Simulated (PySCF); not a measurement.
Gas-phase reaction: HBNH + 2 BH₂ + 2 HF → H₂BNH₂ + 2 BH₂F

Method: PySCF energies plus ideal-gas RRHO corrections (1 bar). † marks an energy on the PBE0/def2-TZVP geometry and frequencies. CCSD(T) freezes the core. Open shells (unrestricted): BH₂ (multiplicity 2); the rest are closed-shell singlets. HBNH, H₂BNH₂, BH₂F: computed as isolated molecules; such fragments, hydroxides, amides, oligomers or adducts are transient or little studied in the gas. CCSD(T) isn't extrapolated to the basis-set limit.

ωB97M-V/def2-TZVP† gives ΔH°(298 K) = -888 kJ.

**Question.** What do ωB97X-V/def2-TZVP†, M06-2X/def2-TZVP†, CCSD(T)/def2-TZVPP† give?

**Answer.** ωB97X-V/def2-TZVP†: -891 kJ; M06-2X/def2-TZVP†: -876 kJ; CCSD(T)/def2-TZVPP†: -846 kJ. For scale, ΔH°(298 K) is -888 kJ at this level, -891 kJ at ωB97X-V/def2-TZVP†, and runs from -980 to -779 kJ over the 20 levels computed.
